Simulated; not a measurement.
PBE against PBE0 for [Ga(Me)2(NH3)]+, multiplicity 1. Each level is taken at its own relaxed geometries (where no basis is named, def2-TZVP; DFT functionals carry a dispersion term only where D3 is named).

The structure compared is the lowest at PBE0 among those that both levels reach and that pass the checks made (modes over 15 cm⁻¹, clear bonding, no singlet with degenerate open orbitals and, where defined, T1 under 0.022 for singlets or 0.03 for open shells and <S²> within 0.1 of the pure value). Its geometry at PBE0:

```xyz
13

Ga     0.0029     0.3742     0.0666
C      1.4117     1.0840    -1.0461
H      2.3779     0.6774    -0.7358
H      1.4528     2.1707    -0.9703
H      1.2480     0.8109    -2.0914
C     -1.4010     0.6705     1.3581
H     -2.3513     0.2782     0.9879
H     -1.5175     1.7347     1.5636
H     -1.1647     0.1599     2.2955
N     -0.0076    -1.7067    -0.3022
H     -0.6738    -1.9531    -1.0333
H     -0.2753    -2.2464     0.5188
H      0.8981    -2.0542    -0.6115
```
Charge +1, spin multiplicity 1.

```json
[
 {"quantity": "mean C–Ga bond (Å)", "PBE": "1.943", "PBE0": "1.930", "PBE − PBE0": "+0.012"},
 {"quantity": "mean C–H bond (Å)", "PBE": "1.099", "PBE0": "1.092", "PBE − PBE0": "+0.007"},
 {"quantity": "mean N–Ga bond (Å)", "PBE": "2.148", "PBE0": "2.113", "PBE − PBE0": "+0.034"},
 {"quantity": "mean N–H bond (Å)", "PBE": "1.027", "PBE0": "1.019", "PBE − PBE0": "+0.008"},
 {"quantity": "highest mode (cm⁻¹)", "PBE": "3456", "PBE0": "3565", "PBE − PBE0": "-109"},
 {"quantity": "harmonic zero-point energy (kcal/mol)", "PBE": "67.48", "PBE0": "69.50", "PBE − PBE0": "-2.02"}
]
```

The ab initio and DFT runs are restricted. Only some starts were tried; other isomers or loose complexes may lie lower. Modes are matched by rank, not by symmetry. 

PBE0 is itself an approximate functional, so these are differences between two approximations. Differences are taken before rounding.
Bonds are judged by distance (1.2 times the sum of covalent radii, 1.32 for bridging hydrogen, 1.5 where pieces are held stiffly; atoms across a flat four-ring of two O, N, S or halogen bridges, and doubly bridged s-block atoms, are not joined).
